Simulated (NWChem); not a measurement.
|  | SMILES | formula | geometry optimised at |
|---|---|---|---|
| A | FC1=CO[Si@H]1Cl | C2H2ClFOSi | PBE-D3(BJ)/def2-SVP |
| B | OBO | H3BO2 | PBE0/def2-SVP |
| C | CC(F)(F)C=O | C3H4F2O | PBE-D3(BJ)/def2-SVP |
| D | O=C(C)[SiH3] | C2H6OSi | PBE0/def2-SVP |

Question: Rank by dipole moment, lowest first, as NWChem gives it at LC-wPBE (HJS exchange hole, range parameter 0.4 per bohr)/def2-SVP. Flexible species stand in one conformer each, which need not be the lowest.

Answer: C (0.76 D), A (1.09 D), B (1.66 D), D (2.42 D)
